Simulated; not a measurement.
The gradient vanishes at this geometry of [Al(Me)2(OH2)]+ (point group C2v).

```xyz
12

Al    -0.1520    -0.0006    -0.0174
C     -0.6853    -1.8472    -0.0458
H     -0.4257    -2.3594     0.8855
H     -0.2127    -2.3947    -0.8666
H     -1.7667    -1.9313    -0.1754
C     -0.6939     1.8413    -0.1114
H     -1.7776     1.9160    -0.2259
H     -0.2379     2.3556    -0.9625
H     -0.4205     2.3928     0.7928
O      1.7534     0.0076     0.2006
H      2.3115    -0.7829     0.2767
H      2.3077     0.8030     0.2494
```
Charge +1, spin multiplicity 1.

Question: A frequency calculation with B3LYP (VWN5)/def2-TZVP, restricted follows. What does it show?

Answer: Minimum. Vibrational wavenumbers (cm⁻¹): 53, 56, 159, 163, 172, 317, 385, 450, 568, 577, 616, 687, 728, 746, 795, 1254, 1257, 1433, 1440, 1442, 1446, 1640, 3022, 3023, 3088, 3088, 3104, 3104, 3701, 3781.
